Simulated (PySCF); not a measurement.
Gas-phase reaction: AuCl + H2 ⇌ AuH + HCl

Computed with PySCF and rigid-rotor harmonic-oscillator thermochemistry at 1 bar. † marks an energy on the PBE0/def2-TZVP geometry and frequencies. CCSD(T) freezes the core. All species are closed-shell singlets. B3LYP is the form with VWN-RPA correlation. Au: scalar-relativistic def2 core potential, no spin-orbit coupling. CCSD(T) isn't extrapolated to the basis-set limit; its ΔH°(298 K) is -30.4 kJ in def2-SVP and -19.3 kJ in def2-TZVPP. The harmonic model lacks anharmonicity and excited electronic states, which grow with temperature; levels with a mode under 35 cm⁻¹ are left out. Warning, large T1 diagnostic: AuCl, AuH (CCSD(T)/def2-SVP†, CCSD(T)/def2-TZVPP†).

ΔH° and ΔS° at 298 K: B3LYP/def2-TZVP† -9 kJ, 15 J/K; CCSD(T)/def2-SVP† -30 kJ, 15 J/K; CCSD(T)/def2-TZVPP† -19 kJ, 15 J/K; HF/def2-TZVP† 28 kJ, 15 J/K.

Problem. With the heat capacities included, give log10 K (1 bar) at 500, 800, 1800, 2000, 2500 K from B3LYP/def2-TZVP†, CCSD(T)/def2-SVP†, CCSD(T)/def2-TZVPP†, HF/def2-TZVP†.

Solution. 
| T (K) | B3LYP/def2-TZVP† | CCSD(T)/def2-SVP† | CCSD(T)/def2-TZVPP† | HF/def2-TZVP† |
|---|---|---|---|---|
| 500 | 1.7 | 3.9 | 2.8 | -2.1 |
| 800 | 1.3 | 2.7 | 1.9 | -1.1 |
| 1800 | 0.8 | 1.4 | 1.1 | -0.3 |
| 2000 | 0.8 | 1.3 | 1.0 | -0.2 |
| 2500 | 0.7 | 1.1 | 0.9 | -0.1 |
